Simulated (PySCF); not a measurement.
Gas-phase reaction: Ag + Cl ⇌ AgCl

Method: PySCF energies (xtb for GFN2) plus ideal-gas RRHO corrections (1 bar). † marks an energy on the PBE0/def2-TZVP geometry and frequencies; other levels use their own. Open shells (unrestricted): Ag (multiplicity 2), Cl (multiplicity 2); the rest are closed-shell singlets. GFN2 has no spin-polarisation term. Spin-orbit splitting is ignored; it lowers the true energy and changes the entropy of Cl. Ag: scalar-relativistic def2 core potential, no spin-orbit coupling.

HF/def2-TZVP† gives ΔH°(298 K) = -204 kJ.

Q: What do BLYP/def2-TZVP†, GFN2-xTB, ωB97M-V/def2-TZVP† give?

A: BLYP/def2-TZVP†: -281 kJ; GFN2-xTB: -432 kJ; ωB97M-V/def2-TZVP†: -322 kJ. For scale, ΔH°(298 K) is -204 kJ at this level, -322 kJ at ωB97M-V/def2-TZVP†, and runs from -432 to -204 kJ over the 18 levels computed.
